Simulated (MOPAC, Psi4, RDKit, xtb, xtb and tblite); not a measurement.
Two geometries of SMILES CC(=O)CC(=O)O (C4H6O3), relaxed at GFN2-xTB with one dihedral held; other torsions can differ between them too.

Structure A

```
13

C     -1.7046     0.4437     0.5650
C     -0.8841     0.2157    -0.6687
O     -1.0943     0.7540    -1.7204
C      0.2800    -0.7728    -0.5241
C      0.4312    -1.3750     0.8450
O     -0.1765    -2.3222     1.2649
O      1.3399    -0.7181     1.5776
H     -1.0729     0.8553     1.3505
H     -2.1048    -0.5057     0.9160
H     -2.5183     1.1324     0.3531
H      0.1085    -1.5701    -1.2505
H      1.1948    -0.2428    -0.7949
H      1.4287    -1.1196     2.4566
```

Structure B

```
13

C     -1.6531     0.4187     0.5397
C     -0.8390     0.1576    -0.6938
O     -1.0168     0.7086    -1.7448
C      0.2962    -0.8507    -0.4879
C      1.5956    -0.1233    -0.7550
O      2.1813     0.5414     0.0555
O      2.0047    -0.2851    -2.0102
H     -0.9977     0.8208     1.3106
H     -2.0804    -0.5111     0.9089
H     -2.4460     1.1303     0.3263
H      0.2927    -1.2403     0.5272
H      0.1915    -1.6496    -1.2219
H      2.7983     0.2435    -2.1902
```

### Question
Which is lower in energy at the level DF-MP2 (frozen core)/cc-pVTZ // GFN2-xTB run with Psi4, and by how much?

### Answer
A is lower, by 0.66 kcal/mol (dihedral O3–C2–C4–C5: 180° in A, 60° in B).

E(B) − E(A) in kcal/mol at the other levels, on the same two geometries: GFN2-xTB (xtb and tblite) -0.42; MMFF94 // GFN2-xTB (RDKit) 1.25; PBE0/def2-TZVP // GFN2-xTB (Psi4) 0.55; PBE0-D3(BJ)/def2-TZVP // GFN2-xTB (Psi4) 0.75; PBE/def2-TZVP // GFN2-xTB (Psi4) 0.58; PBE-D3(BJ)/def2-TZVP // GFN2-xTB (Psi4) 0.81; HF/cc-pVTZ // GFN2-xTB (Psi4) -0.21; UFF // GFN2-xTB (RDKit) -1.78; PM7, restricted, heats of formation // GFN2-xTB (MOPAC) 1.80; AM1, restricted, heats of formation // GFN2-xTB (MOPAC) 1.50; GFN1-xTB // GFN2-xTB (xtb) 0.85.
